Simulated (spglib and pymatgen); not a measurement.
```cif
data_Sr4
_chemical_formula_sum 'Sr4'
_space_group_name_H-M_alt 'P63/mmc'
_space_group_IT_number 194
_space_group_name_Hall '-P 6c 2c'
_cell_length_a 4.30120
_cell_length_b 4.30120
_cell_length_c 14.18482
_cell_angle_alpha 90.000
_cell_angle_beta 90.000
_cell_angle_gamma 120.000
loop_
_atom_site_label
_atom_site_type_symbol
_atom_site_symmetry_multiplicity
_atom_site_Wyckoff_symbol
_atom_site_fract_x
_atom_site_fract_y
_atom_site_fract_z
_atom_site_occupancy
Sr1 Sr 2 a 0.00000 0.00000 0.00000 1
Sr2 Sr 2 c 0.33333 0.66667 0.25000 1
```

**Question.** Do the factor-group analysis of the Γ-point phonons.

**Answer.** Point group 6/mmm, 4 atoms in the primitive cell, 12 modes. Γ = B1g + E2g + 2A2u + B2u + 2E1u + E2u. Acoustic: A2u + E1u. IR active: A2u + E1u. Raman active: E2g. Silent: B1g + B2u + E2u. (Labels as in phonopy's character tables, standard setting.)…

Coordinates from mp-867202 of the Materials Project (computed, not measured). By spglib and pymatgen, symprec 0.01 Å.
